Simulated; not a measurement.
We look at the energy of one form of Bi over another. The value is E(A) − E(B), in meV per atom.

A: Bi (simple cubic, Pm-3m), 1 atom in the cell, strained: lattice held at the given values; this is a structure built by hand that this text hasn't matched to a measured one, k-point mesh 14×14×14 on the run's own vectors.
```
CELL_PARAMETERS angstrom
      3.28378     0.00000     0.00000
      0.00000     3.28378     0.00000
      0.00000     0.00000     3.28378
ATOMIC_POSITIONS crystal
  Bi 0.00000 0.00000 0.00000
```

B: Bi (R-3m), 2 atoms in the cell, k-point mesh 16×16×16 on the run's own vectors.
```xyz
2
Lattice="-2.2899 3.9662 0.0000 -4.5798 0.0000 0.0000 -2.2899 1.3221 4.0654" Properties=species:S:1:pos:R:3 pbc="T T T"
Bi    -2.2899     1.3221     1.2161
Bi    -6.8697     3.9662     2.8493
```

Plane-wave PAW calculations with the program, its PAW set soft_1, cutoff 420 eV, 500 eV for r2SCAN. The structures are at rest with PBE, within the held lattices; other levels are single points on them. Neutral cells; Fermi-Dirac smearing of at most 0.10 eV in the solids, energies taken to zero width. The lattices are those relaxed with PBE or held as stated, so at other levels the solids can be strained, which adds to the spread. A dispersion term (D3(BJ), or D4 for r2SCAN) was computed beside these levels and is taken off wherever the name lacks it. Space groups of crystals are read within 0.01 Å. Static lattices, no vibrational contributions. The runs are scalar-relativistic, without spin-orbit coupling.

### Question
What value does PBE give?

### Answer
37 meV/atom for A less B, so Bi (R-3m) (B) lies lower.

### Question
How does the value move with the functional?

### Answer
```tsv
Level	value (meV/atom)	less PBE
r2SCAN	61	24
```

The levels shown span 24 meV/atom, from PBE (37) to r2SCAN (61).
